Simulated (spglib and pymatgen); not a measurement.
MgAu3: tetragonal, a = 4.0821 Å, b = 4.0821 Å, c = 8.3202 Å, α = 90.00°, β = 90.00°, γ = 90.00°.

Problem. Give the spacings of the planes (2 3 -2) and (102) and the angle between them.

Solution. d(2 3 -2) = 1.092 Å, d(102) = 2.914 Å, angle between normals 78.6°; both lie in the zone [2 -2 -1].

Problem. Compute d for (2 -1 0) and (3 1 -2) and their interplanar angle.

Solution. d(2 -1 0) = 1.826 Å, d(3 1 -2) = 1.233 Å, angle between normals 47.5°; both lie in the zone [245].

Problem. Give the spacings of the planes (-1 2 -1) and (1 -1 0) and the angle between them.

Solution. d(-1 2 -1) = 1.783 Å, d(1 -1 0) = 2.886 Å, angle between normals 157.9°; both lie in the zone [-1 -1 -1].

Structure: Materials Project mp-1185848, relaxed with DFT. Worked out with spglib and pymatgen to 0.01 Å.
